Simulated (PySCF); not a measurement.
Gas-phase reaction: ZnBr₂ + 2 HBr → ZnH₂ + 2 Br₂

Energies from PySCF, thermal terms from the rigid-rotor harmonic-oscillator model, ideal gas at 1 bar. † marks an energy on the PBE0/def2-TZVP geometry and frequencies; other levels use their own. MP2 and CCSD(T) freeze the core. All species are closed-shell singlets. B3LYP is the form with VWN-RPA correlation. Br, Zn: all electrons, no relativistic terms. ZnH₂: computed as isolated molecules; such fragments, hydroxides, amides, oligomers or adducts are transient or little studied in the gas. MP2 isn't extrapolated to the basis-set limit; its ΔH°(298 K) is 549.3 kJ in def2-SVP and 499.3 kJ in def2-TZVPP. CCSD(T) isn't extrapolated to the basis-set limit; its ΔH°(298 K) is 523.5 kJ in def2-SVP and 483.3 kJ in def2-TZVPP. The harmonic model lacks anharmonicity and excited electronic states, which grow with temperature; levels with a mode under 35 cm⁻¹ are left out. Soft modes under 120 cm⁻¹ make the harmonic entropy rough for ZnBr₂.

```tsv
level	ΔE electronic, kJ	ΔH°(298 K), kJ	ΔS°(298 K), J/K	ΔG°(1400 K), kJ
B3LYP/def2-TZVP†	454	448	-6	460
CCSD(T)/def2-SVP†	529	524	-6	535
CCSD(T)/def2-TZVPP†	489	483	-6	495
HF/def2-TZVP†	536	530	-6	542
MP2/def2-TZVPP†	505	499	-6	511
PBE/def2-SVP	462	456	-6	466
PBE/def2-TZVP†	438	433	-6	444
PBE0/def2-QZVP†	475	469	-6	481
PBE0/def2-TZVP	473	467	-6	479
r2SCAN/def2-TZVP†	478	472	-6	483
ωB97X-V/def2-TZVP†	478	472	-6	484
```
ΔH° is lowest at PBE/def2-TZVP† and highest at HF/def2-TZVP†. No reference value is set beside these.
